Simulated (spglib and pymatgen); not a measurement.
# CeRh$_{2}$: one structure

An unreduced description of a crystal follows.

```yaml
crystal:
  lattice:
    - [-3.78446, -3.78446, 0.00000]
    - [7.56893, 7.56893, 7.56893]
    - [0.00000, 3.78446, 3.78446]
  atoms:
    - { symbol: Ce, position: [0.17665, 0.06027, 0.88983] }
    - { symbol: Ce, position: [0.17665, 0.31027, 0.88983] }
    - { symbol: Rh, position: [0.67665, 0.68527, 0.88983] }
    - { symbol: Rh, position: [0.67665, 0.18527, 0.38983] }
    - { symbol: Rh, position: [0.17665, 0.68527, 0.38983] }
    - { symbol: Rh, position: [0.17665, 0.68527, 0.88983] }
```

Question: What is the symmetry of this crystal? Give space group, standard cell and sites.

Answer: Cubic, point group m-3m, Pearson symbol cF24, cubic Laves (MgCu2 type) structure; the primitive cell holds 6 atoms. Sites, in one of the equivalent choices of origin:

Space group Fd-3m, origin choice 1 (No. 227); a = 7.5689 Å, b = 7.5689 Å, c = 7.5689 Å, α = 90.00°, β = 90.00°, γ = 90.00°

```csv
atom,site,symmetry,x,y,z
Ce,8a,-43m,0.0000,0.0000,0.0000
Rh,16d,.-3m,0.6250,0.6250,0.6250
```

The structure is the DFT-relaxed one (GGA, GGA+U or r2SCAN) of Materials Project entry mp-951. Worked out with spglib and pymatgen to 0.01 Å.
